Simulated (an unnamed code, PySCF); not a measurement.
Dimer: AsH3 (SMILES [AsH3]) (first 4 atoms) with CH3Br (SMILES CBr); geometry from B3LYP-D3(BJ)/def2-TZVP.
(charge 0, multiplicity 1):
```
atom    x (Å)    y (Å)    z (Å)
----  -------  -------  -------
As    -0.1620   0.1763  -0.3154
H     -1.2008  -0.9181  -0.5151
H      0.9645  -0.8307  -0.1322
H      0.0980   0.2975  -1.8149
C     -0.9192   1.0379   3.4766
Br    -0.7589  -0.9028   3.2658
H     -0.7540   1.4808   2.5005
H     -0.1647   1.3525   4.1890
H     -1.9182   1.2451   3.8436
```

Counterpoise-corrected where a basis set is named; no monomer relaxation. Rows marked so take none.

Correlated levels freeze the cores. Filled d and f shells under p-block atoms count as core. Rows in 3-21G, 6-31G* carry no dispersion term and start afresh at each structure (6-31G* with six Cartesian d functions); the Pople sets are all-electron and without relativity.

Codes used: the unnamed code with Gaussian orbitals; PySCF for 3-21G rows, 6-31G* rows, the dispersion terms. Each number belongs to the level named beside it.

```tsv
level	interaction energy (kJ/mol)
HF/aug-cc-pVDZ	2.0
PBE-D3(BJ)/def2-TZVPPD	-9.5
BLYP-D4/def2-TZVPPD	-8.5
r2SCAN/def2-TZVPPD	-5.6
r2SCAN-D4/def2-TZVPPD	-7.4
B3LYP/3-21G (no counterpoise)	-8.1
B3LYP/6-31G*	-0.3
B2PLYP/def2-TZVPPD	(withheld)
SCS-MP2/aug-cc-pVDZ	(withheld)
```

Question: Complete the blanks.

Answer: 
- B2PLYP/def2-TZVPPD, interaction energy (kJ/mol): -3.2
- SCS-MP2/aug-cc-pVDZ, interaction energy (kJ/mol): -4.8
